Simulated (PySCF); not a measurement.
Gas-phase reaction: 2 SnH3F + 5 SnF2 ⇌ 4 SnF3 + 3 SnH2

Energies from PySCF, thermal terms from the rigid-rotor harmonic-oscillator model, ideal gas at 1 bar. † marks an energy on the PBE0/def2-TZVP geometry and frequencies; other levels use their own. CCSD(T) freezes the core. Open shells (unrestricted): SnF3 (multiplicity 2); the rest are closed-shell singlets. B3LYP is the form with VWN-RPA correlation. Sn: scalar-relativistic def2 core potential, no spin-orbit coupling. SnH3F, SnF3, SnH2: computed as isolated molecules; such fragments, hydroxides, amides, oligomers or adducts are transient or little studied in the gas. CCSD(T) isn't extrapolated to the basis-set limit; its ΔH°(298 K) is 798.5 kJ in def2-SVP and 850.5 kJ in def2-TZVPP. The harmonic model lacks anharmonicity and excited electronic states, which grow with temperature; levels with a mode under 35 cm⁻¹ are left out.

ΔH° and ΔS° at 298 K: B3LYP/def2-TZVP† 859 kJ, 13 J/K; CCSD(T)/def2-TZVPP† 850 kJ, 13 J/K; HF/def2-TZVP† 700 kJ, 13 J/K; PBE/def2-SVP 796 kJ, 24 J/K; PBE0/def2-QZVP† 831 kJ, 13 J/K.

Question: With the heat capacities included, give log10 K (1 bar) at 500, 600, 1400, 1600, 1800 K from B3LYP/def2-TZVP†, CCSD(T)/def2-TZVPP†, HF/def2-TZVP†, PBE/def2-SVP, PBE0/def2-QZVP†.

Answer: 
```csv
T (K),B3LYP/def2-TZVP†,CCSD(T)/def2-TZVPP†,HF/def2-TZVP†,PBE/def2-SVP,PBE0/def2-QZVP†
500,-89.0,-88.1,-72.3,-81.8,-86.0
600,-74.0,-73.2,-60.1,-67.8,-71.5
1400,-30.9,-30.6,-24.9,-27.9,-29.8
1600,-26.8,-26.5,-21.6,-24.1,-25.9
1800,-23.7,-23.4,-19.0,-21.2,-22.9
```
